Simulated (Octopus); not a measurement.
Octopus 16.4 input:

```
CalculationMode = gs
UnitsOutput = eV_Angstrom
PseudopotentialSet = hgh_lda
XCFunctional = lda_x + lda_c_pw
Radius = 4.5*angstrom
Spacing = 0.128*angstrom
SpinComponents = spin_polarized
ExtraStates = 1
MaximumIter = 120
%Species
 "F" | species_pseudo | set | pseudodojo_lda
%
%Coordinates
 "F" | -1.1695*angstrom | 0.0086*angstrom | -0.3674*angstrom
 "Ge" | 0.4025*angstrom | 0.0028*angstrom | 0.2677*angstrom
 "F" | 1.1843*angstrom | -1.3613*angstrom | -0.3669*angstrom
 "F" | 1.1941*angstrom | 1.3615*angstrom | -0.3669*angstrom
%
%Occupations
 1 | 1 | 1 | 1 | 1 | 1 | 1 | 1 | 1 | 1 | 1 | 1 | 1 | 0
 1 | 1 | 1 | 1 | 1 | 1 | 1 | 1 | 1 | 1 | 1 | 1 | 0 | 0
%
```

Question: How many valence electrons does the run hold, and roughly how many grid points?

Answer: 25 electrons, about 320000 points.

Question: What occupied eigenvalues does it converge to?

Answer: spin up -30.38, -29.63 (×2), -15.49, -12.72 (×2), -11.74, -11.01 (×2), -10.60 (×2), -10.34, -7.52 eV; spin down -30.18, -29.43 (×2), -15.09, -12.46 (×2), -11.47, -10.86 (×2), -10.48 (×2), -10.23 eV.

Question: And the dipole moment?

Answer: 1.90 D.
